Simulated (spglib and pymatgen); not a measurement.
## Ag$_{3}$Sb in Pmmn

Space group Pmmn, origin choice 1 (No. 59); a = 4.866 Å, b = 6.026 Å, c = 5.316 Å, α = 90.00°, β = 90.00°, γ = 90.00°

```
atom  site  symmetry       x       y       z
----  ----  --------  ------  ------  ------
Ag      2b       mm2  0.5000  0.0000  0.3263
Ag      4e       m..  0.0000  0.2520  0.1538
Sb      2a       mm2  0.0000  0.0000  0.6702
```

All Ag atoms are moved by 0.15 Å along [010], the rest is kept.

Q: Which space group has the crystal after this change?

A: Orthorhombic, point group mm2 (order 4, from 8), Pearson symbol oP8. Sites in one of the equivalent settings:

Space group Pmn2₁ (No. 31); a = 4.866 Å, b = 5.316 Å, c = 6.026 Å, α = 90.00°, β = 90.00°, γ = 90.00°

```tsv
atom	site	symmetry	x	y	z
Ag	2a	m..	0.0000	0.3263	0.4751
Ag	2a	m..	0.5000	0.1538	0.2231
Ag	2a	m..	0.0000	0.8462	0.2271
Sb	2a	m..	0.0000	0.3298	0.0000
```

The structure is the DFT-relaxed one (GGA, GGA+U or r2SCAN) of Materials Project entry mp-16240. By spglib and pymatgen, symprec 0.01 Å.
